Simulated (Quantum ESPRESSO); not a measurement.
Quantum ESPRESSO is run on SiC (P1, 2 atoms in the cell), and the run fails. The aim is a self-consistent single point with DFT, PBE, plane waves, GBRV 1.5 ultrasoft (PBE) pseudopotentials.

Cell that was meant: a = 3.0787 Å, b = 3.0787 Å, c = 3.0787 Å, α = 60.00°, β = 60.00°, γ = 60.00°.

Part of the input:

```fortran
/
ATOMIC_SPECIES
Si    28.0850  si_pbe_v1.uspp.F.UPF
C     12.0110  c_lda_v1.2.uspp.F.UPF
CELL_PARAMETERS angstrom
   0.0000000000     2.1769950000     2.1769950000
   2.1769950000     0.0000000000     2.1769950000
```

The program printed (abridged):

```
           1           4

 %%%%%%%%%%%%%%%%%%%%%%%%%%%%%%%%%%%%%%%%%%%%%%%%%%%%%%%%%%%%%%%%%%%%%%%%%%%%%%
     Error in routine set_dft_from_name (3):
      conflicting values for icorr
 %%%%%%%%%%%%%%%%%%%%%%%%%%%%%%%%%%%%%%%%%%%%%%%%%%%%%%%%%%%%%%%%%%%%%%%%%%%%%%

     stopping ...
```

Problem. Read the log: what does the program object to, and what is the fix?

Solution. The fault is potentials made for another functional; here the program stops on it instead of giving results. To fix it, use potentials made for the functional of the run. The program stopped before any SCF iteration.

An input that runs soundly differs in these lines (not the only fix; some lines may just follow from the change or write a value another way):
```diff
-C     12.0110  c_lda_v1.2.uspp.F.UPF
+C     12.0110  c_pbe_v1.2.uspp.F.UPF
```

With that input, the run converged in 9 iterations: free energy E − TS -287.2953 eV; top of the valence band (on the code's own zero) 9.68 eV; gap on the k-point mesh 1.24 eV; pressure 3.79 GPa; largest force (vector length) 0.765 eV/Å (DFT, PBE, plane waves, GBRV 1.5 ultrasoft (PBE) pseudopotentials).

On the sound input: the starting cell comes from a database of computed structures (which also holds hypothetical and non-ambient phases and stackings), without a prior relaxation at this level. Its atoms were displaced at random from the sites of space group no. 216. With a pressure of about 4 GPa the cell is away from its equilibrium volume at this level.
